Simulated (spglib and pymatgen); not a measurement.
Simulated powder pattern, Fe Kα, λ = 1.93735 Å (kinematic, ideal powder, no thermal factors, no anomalous dispersion; the 14 strongest lines at most, above 1 %, up to 2θ = 90°):

| 2θ (°) | I/Imax (%) |
|---|---|
| 31.41 | 25 |
| 41.89 | 24 |
| 53.28 | 100 |
| 60.73 | 34 |
| 65.56 | 14 |
| 69.98 | 12 |
| 80.90 | 8.8 |

Q: Which structure gives this pattern?
A. Ni3Pt, Pm-3m (No. 221), a = b = c = 3.6246 Å, α = β = γ = 90.00°
B. NiPt, P4/mmm (No. 123), a = b = 2.7099 Å, c = 3.5783 Å, α = β = γ = 90.00°
C. PtSe2, P-3m1 (No. 164), a = b = 3.7173 Å, c = 5.8201 Å, α = β = 90.00°, γ = 120.00°
D. K2Pt, Fm-3m (No. 225), a = b = c = 7.5629 Å, α = β = γ = 90.00°

A: B, NiPt, P4/mmm (No. 123), a = b = 2.7099 Å, c = 3.5783 Å, α = β = γ = 90.00°

Other candidates: PtSe2, DFT-relaxed, Materials Project mp-1115; K2Pt, DFT-relaxed, Materials Project mp-1062676; Ni3Pt, DFT-relaxed, Materials Project mp-12798.

The structure is the DFT-relaxed one (GGA, GGA+U or r2SCAN) of Materials Project entry mp-945. Worked out with spglib and pymatgen to 0.01 Å.
